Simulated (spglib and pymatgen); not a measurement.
TiH₈(NF₃)₂ structure problem

The cell below is in an arbitrary setting: basis, origin, orientation and order of atoms are not standard.

```
CELL_PARAMETERS angstrom
     -2.70233     4.31277    -5.48033
     -3.67573    -5.59311    -3.33808
     -3.40741    -4.64255     1.17929
ATOMIC_POSITIONS crystal
  F  0.64525 0.87205 0.07069
  F  0.64525 0.87205 0.52651
  F  0.18943 0.32787 0.61487
  F  0.34137 0.63599 0.15481
  F  0.79719 0.18017 0.06645
  F  0.34137 0.63599 0.61063
  H  0.97161 0.38953 0.94430
  H  0.01501 0.11851 0.73702
  H  0.25416 0.10698 0.50940
  H  0.15998 0.49950 0.92852
  H  0.73246 0.40106 0.17192
  H  0.73246 0.40106 0.45447
  H  0.25416 0.10698 0.22685
  H  0.82664 0.00855 0.75280
  N  0.82664 0.22950 0.53185
  N  0.15998 0.27855 0.14947
  Ti 0.49331 0.25402 0.84066
```

Q: Reduce this cell to its standard setting and name the space group.

A: Trigonal, point group -3m, Pearson symbol hP17; the primitive cell holds 17 atoms. Sites, in one of the equivalent choices of origin:

Space group P-3m1 (No. 164); a = b = 5.878 Å, c = 4.624 Å, α = β = 90.00°, γ = 120.00°

| atom | site | symmetry | x | y | z |
|---|---|---|---|---|---|
| Ti | 1a | -3m. | 0.0000 | 0.0000 | 0.0000 |
| H | 2d | 3m. | 0.3333 | 0.6667 | 0.0879 |
| H | 6i | .m. | 0.2392 | 0.4783 | 0.3862 |
| N | 2d | 3m. | 0.3333 | 0.6667 | 0.3088 |
| F | 6i | .m. | 0.3039 | 0.1519 | 0.2300 |

The structure is the DFT-relaxed one (GGA, GGA+U or r2SCAN) of Materials Project entry mp-1189965. Worked out with spglib and pymatgen to 0.01 Å.
